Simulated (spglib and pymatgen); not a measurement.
Ce3Al: a form to analyse

Here is the system:

```yaml
crystal:
  lattice:
    - [6.76341, 0.00000, 0.00000]
    - [-3.38171, 5.85728, 0.00000]
    - [0.00000, 0.00000, 5.33570]
  atoms:
    - { symbol: Ce, position: [0.81928, 0.63857, 0.25000] }
    - { symbol: Ce, position: [0.18072, 0.36143, 0.75000] }
    - { symbol: Ce, position: [0.18072, 0.81928, 0.75000] }
    - { symbol: Ce, position: [0.81928, 0.18072, 0.25000] }
    - { symbol: Ce, position: [0.36143, 0.18072, 0.25000] }
    - { symbol: Ce, position: [0.63857, 0.81928, 0.75000] }
    - { symbol: Al, position: [0.33333, 0.66667, 0.25000] }
    - { symbol: Al, position: [0.66667, 0.33333, 0.75000] }
```

### Question
Find the space group, the conventional cell and the occupied Wyckoff positions.

### Answer
Hexagonal, point group 6/mmm, Pearson symbol hP8; the primitive cell holds 8 atoms. Sites, in one of the equivalent choices of origin:

Space group P6₃/mmc (No. 194); a = b = 6.763 Å, c = 5.336 Å, α = β = 90.00°, γ = 120.00°

```tsv
atom	site	symmetry	x	y	z
Ce	6h	mm2	0.3614	0.1807	0.2500
Al	2c	-6m2	0.3333	0.6667	0.2500
```

Coordinates from mp-21393 of the Materials Project (computed, not measured). Worked out with spglib and pymatgen to 0.01 Å.
